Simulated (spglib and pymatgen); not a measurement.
Consider the following.

```
InAgSnSe4
1.0
   -3.01403     3.01403     5.72508
    3.01403    -3.01403     5.72508
    3.01403     3.01403    -5.72508
In Ag Sn Se
1 1 1 4
Direct
  0.50000   0.50000   0.00000
  0.25000   0.75000   0.50000
  0.75000   0.25000   0.50000
  0.10888   0.12466   0.46226
  0.87534   0.33760   0.98422
  0.66240   0.64662   0.53774
  0.35338   0.89112   0.01578
```

Question: Find the space group, the conventional cell and the occupied Wyckoff positions.

Answer: Tetragonal, point group -4, Pearson symbol tI14; the primitive cell holds 7 atoms. Sites, in one of the equivalent choices of origin:

Space group I-4 (No. 82); a = 6.0281 Å, b = 6.0281 Å, c = 11.4502 Å, α = 90.00°, β = 90.00°, γ = 90.00°

| atom | site | symmetry | x | y | z |
|---|---|---|---|---|---|
| In | 2b | -4.. | 0.0000 | 0.0000 | 0.5000 |
| Ag | 2d | -4.. | 0.5000 | 0.0000 | 0.2500 |
| Sn | 2c | -4.. | 0.0000 | 0.5000 | 0.2500 |
| Se | 8g | 1 | 0.2610 | 0.2768 | 0.3856 |

Coordinates from mp-1223888 of the Materials Project (computed, not measured). Analysis: spglib and pymatgen, 0.01 Å.
